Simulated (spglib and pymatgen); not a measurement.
## Pr₂O₃: one structure

Space group Ia-3 (No. 206); a = b = c = 11.2410 Å, α = β = γ = 90.00°

```json
[
 {"atom": "Pr", "site": "24d", "symmetry": "2..", "x": "0.0000", "y": "0.2500", "z": "0.2800"},
 {"atom": "Pr", "site": "8a", "symmetry": ".-3.", "x": "0.0000", "y": "0.0000", "z": "0.0000"},
 {"atom": "O", "site": "48e", "symmetry": "1", "x": "0.1009", "y": "0.3594", "z": "0.1282"}
]
```

Primitive lattice vectors (Å):
```
-5.6205   5.6205   5.6205
 5.6205  -5.6205   5.6205
 5.6205   5.6205  -5.6205
```

Compute the reciprocal basis b1, b2, b3 (a_i·b_j = 2π δ_ij).

rows in 1/Å:
```
0.0000  0.5590  0.5590
0.5590  0.0000  0.5590
0.5590  0.5590  0.0000
```

Zone volume 0.3493 Å⁻³.

Reduce the Γ-centred 3×3×3 Monkhorst–Pack mesh by symmetry and time reversal: how many points are left?

4 of 27.

Coordinates from mp-16705 of the Materials Project (computed, not measured). By spglib and pymatgen, symprec 0.01 Å.
